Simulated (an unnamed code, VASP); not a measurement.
# TePb: VASP beside the unnamed code

One calculation is typed for both programs; each brings its own data sets and cutoff. How far apart do they land?

Program: the unnamed code. Level of theory: plane waves, with VASP 6.6.1 beside it; single point at PBEsol. Results are calculated unless marked as measured.

## Step 1: The starting structure

The structure is cubic, space group Fm-3m (No. 225). The conventional cell has a = 6.462 Å, b = 6.462 Å, c = 6.462 Å, α = 90.00°, β = 90.00°, γ = 90.00°. Nearest to Pb lie 6 Te at 3.23 Å. Te has 6 Pb at 3.23 Å nearest. Farther neighbours and most contacts between anions are not listed.

## Step 2: unnamed code: single point, PBEsol

The unnamed code runs on its default PAW (the set named soft_2) files.

A single point gives forces, pressure and levels at one fixed geometry, so differences don't come from the geometry; what else differs is listed under the comparison.

The input, input.yaml:

```yaml
crystal:
  lattice:
    - [0.0, 3.231, 3.231]
    - [3.231, 0.0, 3.231]
    - [3.231, 3.231, 0.0]
  atoms:
    - { symbol: Pb, position: [0.0, 0.0, 0.0] }
    - { symbol: Te, position: [0.5, 0.5, 0.5] }
hamiltonian:
  xc: pbesol
  pseudopotentials: { kind: paw }
kpoints:
  mp_grid: { grid: [8, 8, 8] }
scf:
  occupations: { method: gaussian, width: 0.05 }
  n_extra_bands: 4
output:
  forces: true
  stress: true
  eigenvalues: true
```

Command:

```sh
$ dft run input.yaml --threads 2 --pin off --max-ram 4608MiB --backend cpu --events-out ev --progress --plain --runs-dir out
```

Numbers of over 12 decimals in the logs are rounded to 6 here.

Output:

```text
scf.n_extra_bands = 4 over 15 filled bands (N_el = 30.0): the run solves 19 bands
Engine: dft, aarch64-unknown-linux-gnu
Pseudopotentials: kind: paw
Pseudopotential: Pb, paw, valence charge 14, recommended cutoff 420 eV (normal), Pb.paw
Pseudopotential: Te, paw, valence charge 16, recommended cutoff 420 eV (normal), Te.paw
Functional definition: PBEsol
  exchange = pbesol_x
  correlation = pbesol_c
Crystal: 2 atoms, lattice volume = 67.459 Å³
Basis set: ecut = 420 eV, 1363 PW (Γ), exchange–correlation on 64×64×64 points (8 copies of the dense FFT grid, shifted against one another)
Bands: 19, of which v1, the nominal top of the filled ones, is band 15 counted from 1 (14 counted from 0)
Symmetry: 48 space group operations
Space group: Fm-3m (ITA 225), of the structure as read, at distance tolerance 4.1e-5 Å
k-points: 29 of 512
Non-local potential: Pb, projectors of the file, l = 0: 2, l = 1: 2, l = 2: 2, l = 3: 2
Non-local potential: Te, projectors of the file, l = 0: 2, l = 1: 2, l = 2: 2, l = 3: 2
PAW form: soft (Blöchl's): semilocal exchange-correlation on the pseudo side does not see the compensation charge
PAW frozen core: Pb, regenerated for the run's functional, and the local potential with it (the file was generated under x = pbe(κ = 0.804, μ = 0.219515), c = pbe(β = 0.066725))
PAW frozen core: Te, regenerated for the run's functional, and the local potential with it (the file was generated under x = pbe(κ = 0.804, μ = 0.219515), c = pbe(β = 0.066725))
PAW one-centre angular grid: Pb, 590 points (default); XC on 64 Gauss nodes
PAW one-centre angular grid: Te, 590 points (default); XC on 64 Gauss nodes
Initial density: superposition of atomic densities (neutral atoms: chi_scale 0, normalization atom), corrected by the library's trained network
Initial wavefunctions: pseudopotential atomic-orbital guess
Functional: x = pbesol(κ = 0.804, μ = 0.123457), c = pbesol(β = 0.046)
SCF iter   1: F=—  HF=-18657.192693 eV  |F-HF|=—  |Δ(HF+E_count)|=         —  Δρ=2.12e-3  dr2=5.03e-3  ethr=1.77e-3  ⟨swp⟩=6.4  Hψ=2847  notcnv=0
preconditioner: auto → none  [insulator: Δε(μ)=0.648 eV  Ē_g=14.644 eV  σ=0.050 eV  W_gap=1.00  n_scr=14 (ndim 8)  ℏωp=20.2 eV  f_vac=0.014  D(μ)=0.00/eV (n_scr^D=0)  ε∞_Penn≈2.9]
SCF iter   2: F=—  HF=-18657.189097 eV  |F-HF|=—  |Δ(HF+E_count)|=   3.60e-3  Δρ=8.62e-4  dr2=5.43e-4  ethr=1.68e-5  ⟨swp⟩=2.5  Hψ=1258  notcnv=0
SCF iter   3: F=—  HF=-18657.188994 eV  |F-HF|=—  |Δ(HF+E_count)|=   1.03e-4  Δρ=3.09e-4  dr2=5.44e-5  ethr=1.81e-6  ⟨swp⟩=2.0  Hψ=837  notcnv=0
SCF iter   4: F=—  HF=-18657.189007 eV  |F-HF|=—  |Δ(HF+E_count)|=   1.28e-5  Δρ=1.52e-4  dr2=1.36e-5  ethr=1.81e-7  ⟨swp⟩=1.0  Hψ=552  notcnv=0
SCF iter   5: F=—  HF=-18657.189011 eV  |F-HF|=—  |Δ(HF+E_count)|=   3.99e-6  Δρ=3.28e-5  dr2=6.20e-7  ethr=4.52e-8  ⟨swp⟩=2.0  Hψ=652  notcnv=0
SCF iter   6: F=-18657.189011 eV  HF=-18657.189011 eV  |F-HF|=1.49e-9  |Δ(HF+E_count)|=   1.81e-7  Δρ=3.52e-6  dr2=6.36e-9  ethr=3.33e-10  ⟨swp⟩=6.2  Hψ=2739  notcnv=0
SCF 1 converged in 6 iterations: F = -18657.189011 eV  dr2 = 6.36e-9
  greatest PAW one-centre occupation: 0.998 electrons in one spin orbital (limit 2), on the Te atom at site 1 (counted from 0), in its partial waves of l = 2
SCF converged after 6 iterations
Free energy (F): -18657.189011 eV
Harris-Foulkes:  -18657.189011 eV  (|F-HF|=1.49e-9)
Internal energy: -18657.189011 eV  (E = F + TS)
E sigma→0 (E₀):  -18657.189011 eV
Fermi energy:    8.867200 eV
--- Per-component energies (eV) ---
  E_band       = -320.180340
  E_kinetic    = 468.600619
  E_local      = -2389.137834  (includes V_loc(G=0)·N_el)
  E_nonlocal   = 44.283120
  E_hartree    = 1253.326715
  E_xc         = -342.745839
  E_vxc        = -237.257098  (∫ρ·V_xc dr)
  E_paw        = -14839.033410  (= ΣΔE_a)
  E_vpaw       = -713.324093  (= ΣTr[D̂ρ^β])
  E_aug_tail   = -0.000149  (compensation charges beyond the density's cutoff)
  E_ewald      = -2852.919164
  E_core_change = 0.436932  (= ΣΔE_core)
  E_smearing   = -0.000000  (= −TS)
  E_closure    = -0.000000  (closes the sum)
  Σ components = -18657.189011   (vs F -18657.189011, Δ=0.00e0)
--- Forces (eV/Å), atoms counted from 1 ---
  atom   1  Pb    -0.00000000     0.00000000    -0.00000000
  atom   2  Te     0.00000000    -0.00000000    -0.00000000
  max |Σ_I F_I| component: 3.10e-29 eV/Å
--- Stress (GPa, compression-positive) ---
       -0.388420       0.000000       0.000000
       -0.000000      -0.388420      -0.000000
       -0.000000       0.000000      -0.388420
  P = ⅓ Tr σ = -0.3884 GPa (-3.884 kbar)
--- Band table (eV; the first three rows and the last of 29) ---
  k-point 0: bands = [... 11 lower, 2.9211, 7.1976, 7.1976, 7.1976, 12.5912, 12.5912, 12.5912, 14.3139]
  k-point 1: bands = [... 11 lower, 2.4870, 7.2372, 7.2372, 7.4369, 11.7988, 11.9962, 11.9962, 14.1178]
  k-point 2: bands = [... 11 lower, 1.5118, 7.3608, 7.3608, 7.8770, 10.6079, 10.9672, 10.9672, 14.4161]
  k-point 28: bands = [... 11 lower, 0.5500, 4.7320, 4.7320, 8.1898, 10.1739, 13.7137, 13.7137, 15.3517]
```

The job ended after 1.4 s (2 threads of Arm Neoverse V2, shared host; peak memory 0.35 GiB).

The run ends at a pressure of -0.39 GPa.

## Step 3: VASP: single point, PBEsol

The same cell, functional, mesh and smearing now go to VASP, with its own data sets and cutoff.

Lines of VASP's logs that name or quote its potential files are left out.

The input, INCAR:

```
SYSTEM = TePb
PREC = Accurate
ENCUT = 400
EDIFF = 1E-05
NELM = 100
ISMEAR = 0
SIGMA = 0.05
LREAL = .FALSE.
ALGO = Normal
GGA = PS
NBANDS = 16
LORBIT = 11
LWAVE = .FALSE.
LCHARG = .FALSE.
KPAR = 4
```

The input, POSCAR:

```
TePb
1.0
    0.0000000000      3.2310000000      3.2310000000
    3.2310000000      0.0000000000      3.2310000000
    3.2310000000      3.2310000000      0.0000000000
Pb Te
1 1
Direct
    0.0000000000      0.0000000000      0.0000000000
    0.5000000000      0.5000000000      0.5000000000
```

The input, KPOINTS:

```
Automatic mesh
0
Gamma
8 8 8
0 0 0
```

PAW data sets: Pb_d and Te (PBE family, release 64).

Command:

```sh
$ mpirun -np 4 vasp_std
```

Output:

```text
[banner, memory and clock lines left out]
running    4 mpi-ranks, on    1 nodes
 distrk:  each k-point on    1 cores,    4 groups
 distr:  one band on    1 cores,    1 groups

 POSCAR found type information on POSCAR PbTe
 POSCAR found :  2 types and       2 ions
|                                                                             |
|               ----> ADVICE to this user running VASP <----                  |
|                                                                             |
|     You enforced a specific xc type in the INCAR file but a different       |
|     [... a line on the potential file left out ...]
|     I HOPE YOU KNOW WHAT YOU ARE DOING!                                     |
|                                                                             |

 LDA part: xc-table for (Slater+PW92), standard interpolation
 POSCAR, INCAR and KPOINTS ok, starting setup
 FFT: planning ... GRIDC
 FFT: planning ... GRID_SOFT
 FFT: planning ... GRID
 WAVECAR not read
 entering main loop
       N       E                     dE             d eps       ncg     rms          rms(c)
DAV:   1     0.142302494268E+03    0.14230E+03   -0.79316E+03   928   0.993E+02
DAV:   2     0.641410063353E+00   -0.14166E+03   -0.13824E+03  1040   0.284E+02
DAV:   3    -0.816501680844E+01   -0.88064E+01   -0.87862E+01  1208   0.782E+01
DAV:   4    -0.837116253099E+01   -0.20615E+00   -0.20611E+00  1208   0.146E+01
DAV:   5    -0.837913937337E+01   -0.79768E-02   -0.79766E-02  1288   0.228E+00    0.335E+00
DAV:   6    -0.826396548913E+01    0.11517E+00   -0.26213E-01  1336   0.398E+00    0.208E+00
DAV:   7    -0.825807252228E+01    0.58930E-02   -0.73550E-02  1240   0.147E+00    0.873E-01
DAV:   8    -0.825839169159E+01   -0.31917E-03   -0.81205E-03  1128   0.935E-01    0.112E-01
DAV:   9    -0.825833166262E+01    0.60029E-04   -0.95232E-04  1472   0.308E-01    0.365E-02
DAV:  10    -0.825833639310E+01   -0.47305E-05   -0.80910E-05  1144   0.756E-02
   1 F= -.82583364E+01 E0= -.82583364E+01  d E =-.559586E-13
```

Parts of OUTCAR (step 3):

```text
ion  position               nearest neighbor table
   1  0.000  0.000  0.000-   2 3.23   2 3.23   2 3.23   2 3.23   2 3.23   2 3.23
   2  0.500  0.500  0.500-   1 3.23   1 3.23   1 3.23   1 3.23   1 3.23   1 3.23

  LATTYP: Found a face centered cubic cell.
 ALAT       =     6.4620000000

 Subroutine GETGRP returns: Found 48 space group operations
 (whereof 48 operations were pure point group operations)

The static configuration has the point symmetry O_h .

 Found     29 irreducible k-points:

   k-points           NKPTS =     29   k-points in BZ     NKDIM =     29   number of bands    NBANDS=     16

   dimension x,y,z NGX =    30 NGY =   30 NGZ =   30
   dimension x,y,z NGXF=    60 NGYF=   60 NGZF=   60

   ENCUT  =  400.0 eV  29.40 Ry    5.42 a.u.   7.45  7.45  7.45*2*pi/ulx,y,z

   NELECT =      20.0000    total number of electrons

 k-points in reciprocal lattice and weights: Automatic mesh
   0.00000000  0.00000000  0.00000000       0.002
   0.12500000  0.00000000  0.00000000       0.016
   0.25000000  0.00000000  0.00000000       0.016
   0.37500000  0.00000000  0.00000000       0.016
   0.50000000  0.00000000  0.00000000       0.008
   0.12500000  0.12500000  0.00000000       0.012
   0.25000000  0.12500000  0.00000000       0.047
   0.37500000  0.12500000  0.00000000       0.047
   0.50000000  0.12500000  0.00000000       0.047
[...]
-0.37500000  0.50000000  0.12500000       0.023
  -0.25000000  0.50000000  0.25000000       0.012

 average (electrostatic) potential at core
       1 -91.4737       2 -88.1335

 E-fermi :   5.6933

 k-point     1 :       0.0000    0.0000    0.0000
  band No.  band energies     occupation
    ...
      6      -6.5739      2.00000
      7      -0.1557      2.00000
      8       4.1266      2.00000
      9       4.1266      2.00000
     10       4.1266      2.00000
     11       9.5164      0.00000
     12       9.5164      0.00000
     13       9.5164      0.00000
     14      11.2175      0.00000
     15      11.2175      0.00000
    ...

 k-point     2 :       0.1250    0.0000    0.0000
  band No.  band energies     occupation
    ...
      6      -6.4396      2.00000
      7      -0.5903      2.00000
      8       4.1663      2.00000
      9       4.1663      2.00000
     10       4.3653      2.00000
     11       8.7232      0.00000
     12       8.9194      0.00000
     13       8.9194      0.00000
     14      11.0308      0.00000
     15      11.5127      0.00000
    ...

 k-point     3 :       0.2500    0.0000    0.0000
  band No.  band energies     occupation
    ...
      6      -6.0529      2.00000
      7      -1.5673      2.00000
      8       4.2902      2.00000
      9       4.2902      2.00000
     10       4.8040      2.00000
     11       7.5324      0.00000
     12       7.8895      0.00000
     13       7.8895      0.00000
     14      11.3335      0.00000
     15      12.3142      0.00000
    ...

  Total       -0.1411208     -0.1411208     -0.1411208      0.0000000      0.0000000     -0.0000000
  in kB       -3.3516669     -3.3516669     -3.3516669      0.0000000      0.0000000     -0.0000000
  external PRESSURE =      -3.3516669 kB  Pullay stress =       0.0000000 kB

  energy-cutoff  :      400.00
  volume of cell :       67.46
      direct lattice vectors                 reciprocal lattice vectors
     0.000000000  3.231000000  3.231000000    -0.154750851  0.154750851  0.154750851
     3.231000000  0.000000000  3.231000000     0.154750851 -0.154750851  0.154750851
     3.231000000  3.231000000  0.000000000     0.154750851  0.154750851 -0.154750851

 POSITION                                       TOTAL-FORCE (eV/Angst)
 -----------------------------------------------------------------------------------
      0.00000      0.00000      0.00000        -0.000000      0.000000     -0.000000
      3.23100      3.23100      3.23100         0.000000     -0.000000      0.000000
 -----------------------------------------------------------------------------------
    total drift:                               -0.000000      0.000000      0.000000

  FREE ENERGIE OF THE ION-ELECTRON SYSTEM (eV)
  ---------------------------------------------------
  free  energy   TOTEN  =        -8.2583363931 eV

  energy  without entropy=       -8.2583363931  energy(sigma->0) =       -8.25833639

 total charge
# of ion       s       p       d       tot
------------------------------------------
    1        1.448   0.583   9.830  11.862
    2        1.376   1.986   0.019   3.381
--------------------------------------------------
tot          2.825   2.569   9.849  15.243

[... 3 further parts left out ...]
```

The run ends at a pressure of -0.34 GPa.

## Step 4: Comparison

Known differences besides the PAW data sets themselves: the data sets hold 30 valence electrons in the unnamed code (default PAW (the set named soft_2) files) and 20 in VASP; the cutoff is 420 eV in the unnamed code and 400 eV in VASP; the unnamed code makes its cores anew for this functional, VASP keeps those of its PBE data sets; VASP leaves aspherical gradient terms in its spheres out (LASPH is not set), the unnamed code keeps them. Total energies have different zeros and are not compared.

The two programs side by side:

```
              quantity  unnamed  VASP  difference
        pressure (GPa)   -0.39  -0.34       -0.05
gap on the k mesh (eV)   0.665  0.668      -0.003
```

The unnamed code's pressure holds a Pulay correction of 0.02 GPa; VASP's holds none.

## Step 5: What came out

```json
{
 "difference in gap on the k mesh (single point, PBEsol)": "-0.0029 eV"
}
```

The difference in gap on the k mesh is -0.0029 eV (single point, PBEsol), within the 0.08 eV picked in this series as the mark of a large difference. 1 further run on this material is not shown. How closely two codes agree says nothing of how well the functional describes the real material.

[Lines on the potential files, build, host, timing and source positions are cut from VASP's logs without a mark.]

[Logs are printed without paths, hosts, clocks, repeated set-up lines and the standing remarks that a program may print on its own settings, such as how far it seeks lower states.]

[Hosts, paths, dates, database ids (printed as entryN), source tags and the programs' standing remarks are cut or masked in the printed files.]
